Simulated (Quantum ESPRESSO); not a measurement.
# 1 ML Co on Au(001), 2 substrate layers: energy against a fixed spin moment

Aim: the energy of 1 ML Co on Au(001), 2 substrate layers as a function of the total spin moment of its primitive cell.

Main program and level: Quantum ESPRESSO 7.5; PBE; plane waves with GBRV 1.5 PBE potentials, no spin-orbit coupling.

**1. The starting structure**

The cell holds 3 atoms: 2 Au and 1 Co. Cell: a = 2.878 Å, b = 2.878 Å, c = 17.793 Å, α = 90.0°, β = 90.0°, γ = 90.0°. pseudomorphic film on a typed substrate lattice, hard-sphere layer spacings, unrelaxed, 14 A of vacuum. Vacuum lies along c.

Coordinates:

```
CELL_PARAMETERS angstrom
2.87792 0.00000 0.00000
0.00000 2.87792 0.00000
0.00000 0.00000 17.79264
ATOMIC_POSITIONS crystal
Au 0.00000 0.00000 0.39342
Au 0.50000 0.50000 0.50779
Co 0.00000 0.00000 0.60658
```

**2. No moment imposed**

ASE passes magmoms on as starting_magnetization. pw.x reads values of 1 or more as Bohr magnetons; where all are smaller, it reads them as fractions of the valence charge.

The input, pw.py:

```python
from ase import Atoms
from ase.calculators.espresso import Espresso, EspressoProfile

atoms = Atoms(['Au', 'Au', 'Co'],
    cell=[[2.877925, 0.0, 0.0],
         [0.0, 2.877925, 0.0],
         [0.0, 0.0, 17.792639]],
    scaled_positions=[[0.0, 0.0, 0.393421],
         [0.5, 0.5, 0.507794],
         [0.0, 0.0, 0.606579]],
    pbc=True,
    magmoms=[0.0, 0.0, 2.0])
input_data = {
    'control': {'calculation': 'scf', 'prefix': 'pwscf', 'outdir': './tmp', 'disk_io': 'nowf'},
    'system': {'ecutwfc': 40.0, 'ecutrho': 280.0, 'nbnd': 28, 'occupations': 'smearing', 'smearing': 'fd', 'degauss': 0.00734986, 'nspin': 2},
    'electrons': {'conv_thr': 6e-09, 'electron_maxstep': 150, 'mixing_beta': 0.3},
}
atoms.calc = Espresso(
    profile=EspressoProfile(command='mpirun -n 2 pw.x -nk 2', pseudo_dir='pseudo'),
    pseudopotentials={'Au': 'au_pbe_v1.uspp.F.UPF', 'Co': 'co_pbe_v1.2.uspp.F.UPF'},
    input_data=input_data,
    kpts=(10, 10, 1),
    koffset=(0, 0, 0))
atoms.get_potential_energy()
energy = atoms.calc.results['free_energy']
print(f'free energy: {energy:.6f} eV')
print('site moments (muB):', atoms.get_magnetic_moments().round(3))
```

The input, espresso.pwi:

```
&CONTROL
   calculation      = 'scf'
   outdir           = './tmp'
   prefix           = 'pwscf'
   disk_io          = 'nowf'
   pseudo_dir       = 'pseudo'
/
&SYSTEM
   nbnd             = 28
   ecutwfc          = 40.0
   ecutrho          = 280.0
   occupations      = 'smearing'
   degauss          = 0.00734986
   smearing         = 'fd'
   nspin            = 2
   starting_magnetization(1) = 0.0
   starting_magnetization(2) = 2.0
   ntyp             = 2
   nat              = 3
   ibrav            = 0
/
&ELECTRONS
   electron_maxstep = 150
   conv_thr         = 6e-09
   mixing_beta      = 0.3
/
&IONS
/
&CELL
/
&FCP
/
&RISM
/
ATOMIC_SPECIES
Au  196.966569 au_pbe_v1.uspp.F.UPF
Co  58.933194 co_pbe_v1.2.uspp.F.UPF

K_POINTS automatic
10 10 1  0 0 0

CELL_PARAMETERS angstrom
2.87792500000000 0.00000000000000 0.00000000000000
0.00000000000000 2.87792500000000 0.00000000000000
0.00000000000000 0.00000000000000 17.79263900000000

ATOMIC_POSITIONS angstrom
Au  0.0000000000 0.0000000000 6.9999978280  
Au  1.4389625000 1.4389625000 9.0349953284  
Co  0.0000000000 0.0000000000 10.7926411720
```

Launch:

```
$ OMP_NUM_THREADS=1 python3 pw.py > pw.log
```

The runs that follow: moment fixed at 0 μB; moment fixed at 0.268 μB; moment fixed at 0.536 μB; what a mistake does; all moments.

Before running: what should come out for the energy at zero total moment?

At zero total moment the site moments vanish, so the 587 meV a cell is the energy of forming them. The points show one minimum alone. The cell holds one seeded atom, so opposed orders, which may lie lower, cannot form in it.

```
moment of the free run      : 1.99 μB a cell
energy at zero total moment : 587 meV a cell over the lowest
```

Energies are free energies at an electronic temperature of 1160 K, which lowers moments and differences where the moments are itinerant. The structure was built by rule and not relaxed.

Wall times in the study that this comes from, which may hold more runs than are used here (PBE, spin-polarised, CoAu2, 3 atoms, k-mesh 10×10×1, cutoff 544.2 eV), all on 2 MPI ranks of Arm Neoverse V2, shared host:

| program | run | runs | wall time |
| --- | --- | --- | --- |
| Quantum ESPRESSO | whole script | 12 | 2.4 to 3.6 min each |
| Quantum ESPRESSO's pw.x | SCF (altered settings) | 1 | 84 s |

[Logs and program files are shortened in this print: banners, set-up blocks, solver, clock and traceback lines can be left out without a mark of their own.]

[Logs are printed without paths, hosts, clocks, repeated set-up lines and the standing remarks that a program may print on its own settings, such as how far it seeks lower states.]

[Hosts, paths, dates, database ids (printed as entryN), source tags and the programs' standing remarks are cut or masked in the printed files.]

[Where a cell is said to come from a database of computed structures, the database is the Materials Project.]
